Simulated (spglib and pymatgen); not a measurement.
# TbScGe structure problem

Space group I4/mmm (No. 139); a = b = 4.2404 Å, c = 15.5681 Å, α = β = γ = 90.00°

```
atom  site  symmetry       x       y       z
----  ----  --------  ------  ------  ------
Tb      4e       4mm  0.0000  0.0000  0.3224
Sc      4c      mmm.  0.0000  0.5000  0.0000
Ge      4e       4mm  0.0000  0.0000  0.1273
```

Question: List the spots of the zero-order Laue zone for the beam along [111].

Answer: one of each Friedel pair, out to 0.91 1/Å (kinematic intensities, thin crystal, no double diffraction; above 0.5 % of the strongest):

```
hkl      g (1/Å)  d (Å)  I (%)
-------  -------  -----  -----
1 -1 0     0.334  2.998     81
1 1 -2     0.357  2.798     95
2 0 -2     0.489  2.046    0.7
0 2 -2     0.489  2.046    0.7
2 1 -3     0.561  1.781     11
1 2 -3     0.561  1.781     11
2 -2 0     0.667  1.499    100
2 2 -4     0.715  1.399    2.3
3 0 -3     0.733  1.364    6.8
0 3 -3     0.733  1.364    6.8
3 -1 -2    0.757  1.321     23
1 -3 2     0.757  1.321     23
3 1 -4     0.789  1.268     27
1 3 -4     0.789  1.268     27
3 2 -5     0.909  1.100     16
2 3 -5     0.909  1.100     16
```

Structure: Materials Project mp-4395, relaxed with DFT. Analysis: spglib and pymatgen, 0.01 Å.
